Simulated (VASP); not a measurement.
# A VASP study of Te (optB86b-vdW): structure first, properties next, part 2 of 2

Aim: relax Te, then compute properties on the relaxed cell. The start is a computed cell from the Materials Project.

VASP 6.6.1; optB86b-vdW; plane waves and PAW (Te).

So far. Step 5 (Band structure (optB86b-vdW)): There is no gap at this level. Step 6 (Density of states (optB86b-vdW)): The finer mesh and the other smearing move the Fermi level by -0.03 eV from the 7×7×5 run, a small shift, which tests the Fermi level alone. Of the states within 0.3 eV of the Fermi level, the largest shares in the PAW spheres are Te p 49 %. The rest lies in smaller channels or between the spheres.

The starting crystal is not the ambient structure of Te (space group No. 152 or space group No. 154); it is a model or a phase of other conditions.

**7. Field gradients at the nuclei (optB86b-vdW) (continued)**

Numbers from this step:

| Property | Result |
| --- | --- |
| SCF cycles | 14 |
| bands | 15 |
| irreducible k-points | 72 |
| free energy (TOTEN) | -3.900 eV |
| Fermi energy | 6.532 eV |
| pressure | 0.01499 GPa |

Electric field gradients, by row:

```csv
atom,Vxx (V/Å²),Vyy (V/Å²),Vzz (V/Å²),asymmetry
Te1,144.9,55.51,-200.4,0.446
Te2,144.9,55.51,-200.4,0.446
Te3,-252.2,-101.2,353.4,0.427
```

The largest gradient, 353.38 V/Å², sits on Te3; the stable nuclei of Te have no quadrupole moment in their ground state, so NMR and NQR don't see it.

**8. Optical spectrum (optB86b-vdW)**

LOPTICS sums transitions from filled to empty bands. The mesh is finer than in the run before. NBANDS is raised for it.

INCAR reads:

```
SYSTEM = Te
PREC = Accurate
ENCUT = 400
EDIFF = 1E-06
NELM = 100
ISMEAR = 0
SIGMA = 0.05
LREAL = .FALSE.
ALGO = Normal
GGA = MK
AGGAC = 0
LUSE_VDW = .TRUE.
PARAM1 = 0.1234
PARAM2 = 1
LASPH = .TRUE.
NBANDS = 33
LORBIT = 11
LWAVE = .FALSE.
LCHARG = .FALSE.
KPAR = 2
LOPTICS = .TRUE.
NEDOS = 1500
CSHIFT = 0.1
```

POSCAR reads:

```
Te
1.0
    3.7912755615     -2.1565374424      0.0128929789
    3.7912755615      2.1565374424      0.0128929789
   -0.0730910830      0.0000000000      5.9295237787
Te
3
Direct
    0.6843776954      0.6843776954      0.6639849155
    0.3156223046      0.3156223046      0.3360150845
    0.0000000000      0.0000000000      0.0000000000
```

KPOINTS reads:

```
Automatic mesh
0
Gamma
11 11 7
0 0 0
```

The projector-augmented-wave data sets are Te (PBE family, release 64).

Started as:

```console
> mpirun -np 2 vasp_std
```

Elapsed: 3 min, on 2 MPI ranks of Intel Xeon 6975P-C (Granite Rapids), shared host; peak memory 1.6 GiB; 5.9 min of CPU time.

These are independent-particle spectra without excitons or local fields. Fine structure and low peaks depend on the mesh and on CSHIFT. The intraband (Drude) part is not in this spectrum.

Numbers from this step:

```yaml
scf_cycles: 12
bands: 33
irreducible_k_points: 234
free_energy_toten: -3.907 eV
energy_at_zero_smearing: -3.906 eV
fermi_energy: 6.492 eV
pressure: -4.23e-4 GPa
```

The imaginary dielectric function has structure finer than the step of the table below, so its rows give means over 0.5 eV, whole bins alone (the curve runs from 0 to 25.0 eV). Peaks (eV: height): xx 0.61: 246; yy 0.25: 293; zz 0.55: 390.

The imaginary dielectric function by photon energy; means over each step:

```csv
photon energy (eV),xx,yy,zz
0.5,183,223,296
1.0,122,56.6,98.8
1.5,27.9,11.7,20.8
2.0,9.20,4.67,7.29
2.5,4.98,2.57,3.77
3.0,2.34,1.58,2.08
3.5,1.48,1.26,1.50
4.0,1.17,1.20,1.23
4.5,0.949,1.12,0.990
5.0,0.928,1.20,0.985
5.5,1.10,1.42,1.11
6.0,2.34,2.52,1.74
6.5,8.65,8.38,4.35
7.0,7.85,7.39,4.84
7.5,5.62,5.44,5.29
8.0,4.23,4.19,3.69
8.5,3.12,3.05,2.52
9.0,2.43,2.38,1.86
9.5,2.00,2.00,1.64
10.0,1.56,1.56,1.32
10.5,1.26,1.27,1.11
11.0,1.16,1.15,1.02
11.5,1.06,1.07,0.926
12.0,1.06,1.11,0.864
12.5,0.917,0.927,0.795
13.0,0.880,0.904,0.814
13.5,0.891,0.889,0.786
14.0,0.883,0.880,0.811
14.5,0.748,0.734,0.789
15.0,0.507,0.507,0.528
15.5,0.436,0.427,0.393
16.0,0.377,0.365,0.345
16.5,0.290,0.295,0.284
17.0,0.213,0.215,0.206
17.5,0.187,0.184,0.174
18.0,0.175,0.172,0.160
18.5,0.142,0.144,0.142
19.0,0.132,0.129,0.119
19.5,0.0941,0.0949,0.0940
20.0,0.0780,0.0806,0.0804
20.5,0.0664,0.0650,0.0634
21.0,0.0485,0.0493,0.0483
21.5,0.0358,0.0349,0.0343
22.0,0.0272,0.0276,0.0261
22.5,0.0197,0.0201,0.0204
```

Real dielectric function against photon energy:

```csv
photon energy (eV),xx,yy,zz
0,214,488,342
1,-66.9,-72.0,-101
2,-23.4,-14.3,-24.9
3,-8.78,-4.42,-9.33
4,-2.77,-0.479,-3.71
5,0.446,1.61,-0.859
6,4.70,4.89,1.95
7,-1.81,-1.23,0.473
8,-2.82,-2.23,-2.41
9,-2.15,-1.79,-1.67
10,-1.62,-1.28,-1.08
11,-1.01,-0.777,-0.773
12,-0.680,-0.513,-0.443
13,-0.527,-0.368,-0.306
14,-0.491,-0.358,-0.243
15,-0.494,-0.363,-0.394
16,-0.305,-0.184,-0.169
17,-0.130,-0.0247,-0.0190
18,0.00718,0.108,0.113
19,0.112,0.193,0.200
20,0.217,0.288,0.291
21,0.301,0.364,0.368
22,0.380,0.438,0.439
23,0.447,0.499,0.498
24,0.505,0.553,0.552
```

**9. Self-consistent run (optB86b-vdW) with a changed input**

A single point gives energy, forces and stress at these settings. Some settings are moved from the usual, to see what they do.

INCAR reads:

```
SYSTEM = Te
PREC = Accurate
ENCUT = 400
EDIFF = 1E-04
NELM = 100
ISMEAR = 0
SIGMA = 0.05
LREAL = .FALSE.
ALGO = Normal
GGA = MK
AGGAC = 0
LUSE_VDW = .TRUE.
PARAM1 = 0.1234
PARAM2 = 1
LASPH = .TRUE.
NBANDS = 15
LORBIT = 11
LWAVE = .FALSE.
LCHARG = .FALSE.
KPAR = 2
ISIF = 2
```

POSCAR is that of step 8.

KPOINTS reads:

```
Automatic mesh
0
Gamma
7 7 5
0 0 0
```

Started as:

```console
> mpirun -np 2 vasp_std
```

Run time: 36 s. Hardware: 2 MPI ranks; peak memory 0.79 GiB.

The run converged, and its energy and pressure stay near those of the sound run.

Against the sound run on this cell (field gradients at the nuclei (optB86b-vdW)) the energy at zero smearing moves by +0.0 meV an atom and the pressure by +0.02 GPa.

Settings moved from the usual: EDIFF = 0.0001.

**10. Summary of results**

| Property | Result |
| --- | --- |
| relaxed volume | 32.32 Å³/atom |
| relaxed conventional cell a, b, c | 7.583, 4.313, 5.930 Å; angles 90.0, 90.5, 90.0° |
| space group after relaxing, within 0.02 Å | C2/m (No. 12) |
| band gap | none, a metal |
| DOS at the Fermi level | 0.172 states/eV/cell |
| largest field gradient Vzz | 353.38 V/Å² on Te3 |

What this shows: With optB86b-vdW, Te relaxes to 32.32 Å³/atom in space group C2/m (held by the symmetry of the run) and comes out as a metal. Band structure (optB86b-vdW): Of the bands kept, 3 cross the Fermi level on this path. Spin-orbit coupling is left out, and with elements this heavy it would split and shift bands near the Fermi level. The k-sampling is coarse for a metal, so the Fermi level, pressures and the shape of the cell carry errors. No search among competing phases was made. All values are for a static lattice at zero temperature.

[Lines on the potential files, build, host, timing and source positions are cut from VASP's logs without a mark.]

[Logs are printed without paths, hosts, clocks, repeated set-up lines and the standing remarks that a program may print on its own settings, such as how far it seeks lower states.]

[Hosts, paths, dates, database ids (printed as entryN), source tags and the programs' standing remarks are cut or masked in the printed files.]

[A measured line is paired with the nearest computed mode of its activity, which favours agreement.]

[In band tables of VASP the shares of atoms and orbitals are scaled to a sum of 1 inside the atoms' spheres.]
